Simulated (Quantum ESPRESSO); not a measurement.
```xyz
10
Lattice="0.0000 4.5786 4.5786 4.5786 0.0000 4.5786 4.5786 4.5786 0.0000" Properties=species:S:1:pos:R:3 pbc="T T T"
K      4.5786     4.5786     4.5786
Cs     2.2893     2.2893     2.2893
Cs     6.8679     6.8679     6.8679
Ga     0.0000     0.0000     0.0000
F      7.2169     4.5786     4.5786
F      1.9403     4.5786     4.5786
F      4.5786     7.2169     4.5786
F      4.5786     1.9403     4.5786
F      4.5786     4.5786     7.2169
F      4.5786     4.5786     1.9403
```
The cell comes from the Materials Project (a computed structure). It is Cs2KGaF6 in Fm-3m; whether this form has been observed was not checked. Stability against distortions was not tested.

A lattice sum over point charges, one formal value an element (Cs +1, K +1, Ga +3, F -1), with no Sternheimer factor, costs far less than a self-consistent run. Taken along the main axis of each site's self-consistent tensor, it gives:

```json
[
 {"site": "F (atoms 5, 6, 7, 8, 9, 10)", "V along that axis, point charges (a.u.)": "0.103"}
]
```

### Question
How do the values of the PAW reconstruction of the field gradient on a scalar-relativistic PBE ground state (a modified build of Quantum ESPRESSO, JTH datasets) compare?

### Answer
```tsv
site	Vzz, PAW (a.u.)	PAW over point charges
F	0.934	9.1
```
  Cores are frozen. Against all-electron runs on small test molecules, this scheme's |Vzz| missed by −6 to +4 % (−29 % in KF) on F.
